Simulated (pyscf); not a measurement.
PySCF, gas phase, ωB97X-D3(BJ)/def2-SVP geometries. MP2 and CC: frozen core, UHF for open shells. ΔMP2 is the change of the MP2 total energy from the triple- to the quadruple-zeta basis.

SMILES: [AlH2][SbH2]
```xyz
6

Al    -0.1580    -0.6994     0.5961
Sb     1.5720     0.8797    -0.5398
H     -0.7039    -0.3685     2.0504
H     -0.7296    -1.9535    -0.1933
H      2.4520    -0.4697    -1.1056
H      2.4707     0.9604     0.9097
```

**Question.** What is the homolytic dissociation enthalpy (298 K, CCSD(T)/def2-TZVPP + ΔMP2(QZVPP)) of the Al–Sb bond of `[AlH2][SbH2]`, to AlH₂• + SbH₂•?

**Answer.** Al–Sb to AlH₂• + SbH₂•: 59.0 kcal/mol. The radicals are drawn with the spin at the cut bond; how far it spreads was not checked. The CCSD(T) − MP2 part came from the unnamed code, without density fitting, on the same reference. The frozen core leaves the outer d or s,p core shells of the metals and heavy elements correlated in the MP2 and CC values, and def2-TZVPP describes them poorly, which can shift differences by a few kcal/mol. Elements past Kr carry the def2 core potentials, without spin-orbit coupling.
